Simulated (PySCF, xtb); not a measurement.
SiClI3, SMILES Cl[Si](I)(I)I.

GFN2-xTB (xtb 6.7.1) at its own geometry gives an orbital gap of 4.80 eV and a dipole moment of 4.73 D.

Geometry: PBE-D3(BJ)/def2-SVP. The def2 effective core potentials stand for the cores of I; spin–orbit coupling is left out.

Problem. What does PySCF with PBE/def2-TZVP give? (An estimate is asked for; the answer gives what the named calculation found.)

Solution. gap 3.29 eV (levels -6.63 and -3.34 eV), dipole 0.47 D.
